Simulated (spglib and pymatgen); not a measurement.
Simulated powder pattern, Co Kα, λ = 1.79026 Å (kinematic, ideal powder, no thermal factors, no anomalous dispersion; the 14 strongest lines at most, above 1 %, up to 2θ = 90°):

| 2θ (°) | I/Imax (%) |
|---|---|
| 27.71 | 21 |
| 27.77 | 18 |
| 32.84 | 21 |
| 36.30 | 99 |
| 36.44 | 100 |
| 37.49 | 64 |
| 38.11 | 62 |
| 50.17 | 21 |
| 51.17 | 25 |
| 54.53 | 63 |
| 66.79 | 18 |
| 67.04 | 19 |
| 67.70 | 17 |
| 67.78 | 18 |

**Question.** Pick the candidate that matches the pattern.
A) La8Ni4O17, C2 (No. 5), a = 11.1420 Å, b = 10.9665 Å, c = 6.9325 Å, α = γ = 90.00°, β = 113.98°
B) Na4(NiO2)5, P-1 (No. 2), a = 5.1060 Å, b = 6.2386 Å, c = 6.8242 Å, α = 109.79°, β = 96.37°, γ = 106.11°
C) La2NiO4, I4/mmm (No. 139), a = b = 3.9241 Å, c = 12.5204 Å, α = β = γ = 90.00°
D) ErNiO3, Pnma (No. 62), a = 5.4954 Å, b = 7.3320 Å, c = 5.1071 Å, α = β = γ = 90.00°

**Answer.** A, La8Ni4O17, C2 (No. 5), a = 11.1420 Å, b = 10.9665 Å, c = 6.9325 Å, α = γ = 90.00°, β = 113.98°

Other candidates: ErNiO3, DFT-relaxed, Materials Project mp-18983; Na4(NiO2)5, DFT-relaxed, Materials Project mp-753301; La2NiO4, DFT-relaxed, Materials Project mp-21326.

Coordinates from mp-556203 of the Materials Project (computed, not measured). Analysis: spglib and pymatgen, 0.01 Å.
